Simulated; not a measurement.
## What a tighter setting buys: basis.ecutwfc, Sc₂ZnSe₄ (P1, 7 atoms in the cell)

Cell: a = 7.0401 Å, b = 7.0401 Å, c = 7.0401 Å, α = 129.24°, β = 129.24°, γ = 74.62°.

Method of the run: PBE (plane waves, PAW).

Base settings: basis.ecutwfc = 420 eV; kpoints.mp_grid.grid = 3 3 4; hamiltonian.xc = pbe; hamiltonian.pseudopotentials = {kind: paw} (the program's default PAW files); scf.occupations.method = cold; scf.occupations.width = 0.272 eV.

Misses are taken against the tightest run, 840 eV, which need not be fully converged itself. The energy is the free energy per atom.

The count of work is k-points × plane waves × bands × iterations; it is no time, and leaves out set-up, grids and terms that scale otherwise. 

The program's pressure holds its estimate of the finite-basis (Pulay) stress, which hides part of the cutoff error; the uncorrected pressure shows it.

The starting cell was generated: these elements placed on a structure prototype, without a prior relaxation; it need not be a known phase or ordering of this composition. Its atoms were displaced at random. In the base run, forces exceed 1 eV/Å. The program's pressure includes its estimate of the finite-basis (Pulay) stress.

```tsv
basis.ecutwfc	energy less reference (meV/atom)	pressure less reference (GPa)	largest difference in the force on any atom (eV/Å)	uncorrected pressure less reference (GPa)	count of work / reference
170 eV	8835.92	-1.08	0.447	-178.25	0.10
210 eV	2306.93	0.13	0.107	-64.07	0.14
250 eV	466.11	0.05	0.072	-18.76	0.18
295 eV	50.40	0.04	0.022	-2.96	0.18
335 eV	5.19	0.02	0.006	-0.32	0.22
380 eV	1.45	0.01	0.001	-0.01	0.31
420 eV	0.92	0.00	0.001	-0.02	0.36
485 eV	0.25	0.00	0.000	-0.01	0.44
545 eV	0.11	0.00	0.000	0.00	0.52
630 eV	0.05	0.00	0.000	0.00	0.66
735 eV	0.02	0.00	0.000	0.00	0.82
840 eV	0.00	0.00	0.000	0.00	1.0
```

Coarsest setting among those run that, with all tighter ones, holds the energy within 20 meV/atom of the reference: 335 eV, off by 5.2 meV/atom; it needs 0.22 of the reference's count of work.

Coarsest setting among those run that, with all tighter ones, holds the energy within 1 meV/atom of the reference: 420 eV, off by 0.92 meV/atom; it needs 0.36 of the reference's count of work.

The step from 295 eV to 630 eV: it takes the miss in the energy from 50 to 0.05 meV/atom, for 3.6 times the count of work.

Keys are those of the program.
